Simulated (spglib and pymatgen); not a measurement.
```
CELL_PARAMETERS angstrom
      4.61384     2.66380     3.55594
     -4.61384     2.66380     3.55594
      0.00000    -5.32760     3.55594
ATOMIC_POSITIONS crystal
  Ca 0.61083 0.88917 0.25000
  Ca 0.38916 0.11084 0.75000
  Ca 0.25000 0.61083 0.88917
  Ca 0.75000 0.38916 0.11083
  Ca 0.88917 0.25000 0.61084
  Ca 0.11083 0.75000 0.38917
  Mn 0.50000 0.50000 0.50000
  Mn 0.00000 0.00000 0.00000
  Ni 0.75000 0.75000 0.75000
  Ni 0.25000 0.25000 0.25000
  O  0.21083 0.42137 0.54152
  O  0.78917 0.57863 0.45848
  O  0.54152 0.21083 0.42137
  O  0.45848 0.78917 0.57863
  O  0.42137 0.54152 0.21083
  O  0.57863 0.45848 0.78917
  O  0.95848 0.07863 0.28917
  O  0.04152 0.92137 0.71083
  O  0.07863 0.28917 0.95848
  O  0.92137 0.71083 0.04152
  O  0.28917 0.95848 0.07863
  O  0.71083 0.04152 0.92137
```

**Question.** Give it as an XYZ file.

**Answer.** 
```xyz
22
Lattice="4.6138 2.6638 3.5559 -4.6138 2.6638 3.5559 0.0000 -5.3276 3.5559" Properties=species:S:1:pos:R:3 pbc="T T T"
Ca    -1.2842     2.6638     6.2229
Ca     1.2842    -2.6638     4.4449
Ca    -1.6648    -2.4440     6.2229
Ca     1.6648     2.4440     4.4449
Ca     2.9490    -0.2198     6.2229
Ca    -2.9490     0.2198     4.4449
Mn     0.0000     0.0000     5.3339
Mn     4.6138     2.6638     3.5559
Ni     0.0000     0.0000     8.0009
Ni     0.0000     0.0000     2.6670
O     -0.9714    -1.2009     4.1737
O      0.9714     1.2009     6.4941
O      1.5257    -0.2408     4.1737
O     -1.5257     0.2408     6.4941
O     -0.5544     1.4417     4.1737
O      0.5544    -1.4417     6.4941
O      4.0595     1.2221     4.7162
O     -4.0595    -1.2221     5.9516
O     -0.9714    -4.1267     4.7162
O      0.9714     4.1267     5.9516
O     -3.0881     2.9046     4.7162
O      3.0881    -2.9046     5.9516
```

The structure is the DFT-relaxed one (GGA, GGA+U or r2SCAN) of Materials Project entry mp-22533. Worked out with spglib and pymatgen to 0.01 Å.
